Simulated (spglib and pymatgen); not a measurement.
Simulated powder pattern, Fe Kα, λ = 1.93735 Å (kinematic, ideal powder, no thermal factors, no anomalous dispersion; the 14 strongest lines at most, above 1 %, up to 2θ = 90°):

```tsv
2θ (°)	I/Imax (%)
30.09	33
31.16	34
35.95	24
40.52	100
42.57	31
43.57	65
45.54	56
47.02	90
48.80	29
53.17	17
62.35	33
62.55	21
68.50	21
85.86	19
```

To which candidate does the pattern belong?
A) GdCoC2, Amm2 (No. 38), a = 3.6430 Å, b = 4.4838 Å, c = 6.0039 Å, α = β = γ = 90.00°
B) CeCoC2, Cc (No. 9), a = 5.3239 Å, b = 5.3368 Å, c = 7.3563 Å, α = γ = 90.00°, β = 101.34°
C) ErCoC2, Amm2 (No. 38), a = 3.4942 Å, b = 4.4601 Å, c = 5.9390 Å, α = β = γ = 90.00°
D) CeCo3B2, P6/mmm (No. 191), a = b = 5.1189 Å, c = 2.8915 Å, α = β = 90.00°, γ = 120.00°

B, CeCoC2, Cc (No. 9), a = 5.3239 Å, b = 5.3368 Å, c = 7.3563 Å, α = γ = 90.00°, β = 101.34°

Other candidates: ErCoC2, DFT-relaxed, Materials Project mp-13501; CeCo3B2, DFT-relaxed, Materials Project mp-4454; GdCoC2, DFT-relaxed, Materials Project mp-1018146.

Structure: Materials Project mp-20753, relaxed with DFT. By spglib and pymatgen, symprec 0.01 Å.
